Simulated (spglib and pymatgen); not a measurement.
A powder of Pr₂Ni₇ is trigonal.

Simulated powder pattern, Cu Kα, λ = 1.54184 Å (kinematic, ideal powder, no thermal factors, no anomalous dispersion; the 18 strongest lines at most, above 1 %, up to 2θ = 90°):

```
2θ (°)  I/Imax (%)
------  ----------
31.92           39
33.86           32
35.93           45
41.81           34
42.03          9.1
42.39          100
44.30           16
46.36           13
46.89          7.2
46.92          7.8
62.08           11
63.27           10
64.56          8.6
64.59          7.9
64.99          9.4
66.71           11
69.02           22
76.19           21
```

Index the lines and give the lattice centring and cell parameters.

Centring R, a = b = 4.998 Å, c = 36.808 Å, α = β = 90.00°, γ = 120.00°. Lines: 31.92° (1 0 -1 10), 33.86° (0 1 -1 11), 35.93° (1 1 -2 0), 41.81° (0 2 -2 1), 42.03° (2 0 -2 2), 42.39° (1 1 -2 9), 44.30° (0 0 0 18), 46.36° (2 0 -2 8), 46.89° (1 1 -2 12), 46.92° (0 1 -1 17), 62.08° (2 1 -3 10), 63.27° (1 2 -3 11), 64.56° (0 2 -2 19), 64.59° (3 0 -3 0), 64.99° (1 1 -2 21), 66.71° (2 0 -2 20), 69.02° (0 3 -3 9)+(3 0 -3 9), 76.19° (2 2 -4 0). The structure behind the pattern has space group R-3m, hexagonal axes (No. 166); the lines alone need not fix it.

Coordinates from mp-1189779 of the Materials Project (computed, not measured). (spglib and pymatgen; tolerance 0.01 Å.)
